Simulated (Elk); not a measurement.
Input and output of a self-consistent single point for Ba (Im-3m, 1 atom in the cell) (Elk).

Method: PBE, all-electron FP-LAPW, Elk's shipped species files, default APW+lo basis in Elk 10.2.4.

The change in words: lattice scaled by 0.98. Reference geometry:
```xyz
1
Lattice="-2.5343 2.5343 2.5343 2.5343 -2.5343 2.5343 2.5343 2.5343 -2.5343" Properties=species:S:1:pos:R:3 pbc="T T T"
Ba     0.0000     0.0000     0.0000
```

Reference input (self-consistent single point, DFT, PBE, all-electron FP-LAPW, Elk's shipped species files, default APW+lo basis): xctype = 20; rgkmax = 7; stype = 3; swidth = 0.00367493 Ha; ngridk = 9 9 9. This run's input differs from it in these lines:

```diff
@@ -19,5 +19,5 @@
 avec
-   -2.5343470000    2.5343470000    2.5343470000
-    2.5343470000   -2.5343470000    2.5343470000
-    2.5343470000    2.5343470000   -2.5343470000
+   -2.4836600000    2.4836600000    2.4836600000
+    2.4836600000   -2.4836600000    2.4836600000
+    2.4836600000    2.4836600000   -2.4836600000
```

Output, abridged:

```
│ Self-consistent loop started │
│ Loop number : 1 │
 total energy                :     -8142.02797731
│ Loop number : 2 │
 total energy                :     -8142.01852715
RMS change in Kohn-Sham potential (target) :   0.9222110324E-01 (  0.1000000000E-05)
Absolute change in total energy (target)   :   0.9450157660E-02 (  0.1000000000E-03)
│ Loop number : 3 │
 total energy                :     -8141.69374472
RMS change in Kohn-Sham potential (target) :   0.7890899145E-01 (  0.1000000000E-05)
Absolute change in total energy (target)   :   0.3271449717     (  0.1000000000E-03)
│ Loop number : 4 │
   [... lines left out ...]
Absolute change in total energy (target)   :   0.1489828992E-02 (  0.1000000000E-03)
│ Loop number : 12 │
 total energy                :     -8139.44578799
RMS change in Kohn-Sham potential (target) :   0.2812535142E-06 (  0.1000000000E-05)
Absolute change in total energy (target)   :   0.3915008774E-03 (  0.1000000000E-03)
│ Loop number : 13 │
 total energy                :     -8139.44579314
RMS change in Kohn-Sham potential (target) :   0.1043310690E-06 (  0.1000000000E-05)
Absolute change in total energy (target)   :   0.9273404976E-04 (  0.1000000000E-03)
Convergence targets achieved

│ Loop number : 14 │

Energies :
 Fermi                       :     0.159189386590
 total energy                :     -8139.44579675

Density of states at Fermi energy :    36.16697399
 (states/Hartree/unit cell)

Estimated indirect band gap :   0.2493868867E-02
 from k-point     32 to k-point     18
Estimated direct band gap   :   0.6994096188E-02
 at k-point     31

Charges :
 core                        :    36.00000000
 valence                     :    20.00000000
 interstitial                :    2.362257897
 muffin-tins (core leakage)
  species :    1 (Ba)
   atom    1                 :    53.63774210     (  0.5274306581E-05)
 total in muffin-tins        :    53.63774210
 total calculated charge     :    55.99843563
 total charge                :    56.00000000
 error                       :   0.1564372099E-02

│ Self-consistent loop stopped │
```

The run converged in 14 iterations. The count includes the last loop, which Elk runs after its targets are met. Against the reference run the free energy rises by 4.3 meV/atom.

The starting cell has typed, rounded lattice constants, without a prior relaxation at this level. Its lattice was rescaled by a random factor within 2.5 % of one. For this run, on top of that: lattice scaled by 0.98. Values depend on the basis (sphere radii, cutoffs, local orbitals), which need not be converged. The log's line on a gap gives a spacing of levels on this mesh, which the program prints for metals too.
